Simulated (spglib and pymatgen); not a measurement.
Space group I4/mmm (No. 139); a = b = 4.068 Å, c = 9.611 Å, α = β = γ = 90.00°

```csv
atom,site,symmetry,x,y,z
Yb,2a,4/mmm,0.0000,0.0000,0.0000
P,4e,4mm,0.0000,0.0000,0.3699
Ru,4d,-4m2,0.0000,0.5000,0.2500
```

Problem. List the spots of the zero-order Laue zone for the beam along [100].

Solution. one of each Friedel pair, out to 0.74 1/Å (kinematic intensities, thin crystal, no double diffraction; above 0.5 % of the strongest):

```
hkl     g (1/Å)  d (Å)  I (%)
------  -------  -----  -----
002       0.208  4.805     11
011       0.267  3.747    2.6
0 1 -1    0.267  3.747    2.6
013       0.397  2.517     32
0 1 -3    0.397  2.517     32
004       0.416  2.403     35
020       0.492  2.034    100
022       0.534  1.873    3.5
0 2 -2    0.534  1.873    3.5
015       0.575  1.738     13
0 1 -5    0.575  1.738     13
006       0.624  1.602    1.2
024       0.644  1.553     19
0 2 -4    0.644  1.553     19
031       0.745  1.343    1.3
0 3 -1    0.745  1.343    1.3
```

The structure is the DFT-relaxed one (GGA, GGA+U or r2SCAN) of Materials Project entry mp-568095. (spglib and pymatgen; tolerance 0.01 Å.)
